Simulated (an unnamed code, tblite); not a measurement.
Bond stretch in SMILES O (H2O), singlet. The O1–H3 bond (O1 also carries H; H3 carries nothing else) is stretched with both fragments frozen at the PBE0/def2-TZVP optimised geometry. Each curve is given relative to its own lowest point near equilibrium.

```
R / Å      A      B      C      D
-----  -----  -----  -----  -----
0.77    56.6   53.6   55.1   55.1
0.83    22.8   20.8   21.6   21.6
0.85    15.6   14.0   14.6   14.6
0.91     2.9    2.5    2.4    2.4
0.93     1.1    0.8    0.7    0.7
0.96     0.0    0.0    0.0    0.0
1.00     1.2    1.2    1.7    1.7
1.01     1.9    1.8    2.5    2.5
1.05     5.9    5.5    7.0    7.0
1.12    16.4   14.8   18.6   18.6
1.20    31.7   28.3   35.3   35.3
1.30    52.4   47.1   58.2   58.2
1.45    82.6   76.7   92.2   92.9
1.56   101.9   97.6  115.0  116.6
1.74   127.1  128.9  146.4  148.8
1.94   145.9  157.8      —  172.4
2.13   156.9  179.6      —  183.4
2.38   164.7  200.9      —  188.9
2.58   167.8  213.0      —  190.5
2.85   169.9  224.1      —  191.4
3.34   171.1  234.1      —  191.9
```

Energies in mEh.

**Question.** Which curve belongs to which method? The methods are CASSCF(8,6)/cc-pVTZ in the unnamed code; GFN2-xTB, 300 K electronic temperature (tblite 0.5.0); CCSD on RHF/cc-pVTZ, frozen core run with the unnamed code; CCSD on UHF/cc-pVTZ, frozen core run with the unnamed code.

**Answer.** A is CASSCF(8,6); B is GFN2-xTB; C is RCCSD; D is UCCSD.

A dash means that the run gave no value there, or that the column was ended at a point which the program doubted or which failed a test of continuity chosen for this set; such a test can also cut sound points.

The T1 diagnostic of CCSD on the restricted reference of RCCSD exceeds 0.045 at 2.85 to 3.34 Å. The unrestricted determinant behind UCCSD is spin-contaminated at 1.45 to 3.34 Å (<S²> up to 1.0, against 0.00 for a pure singlet).
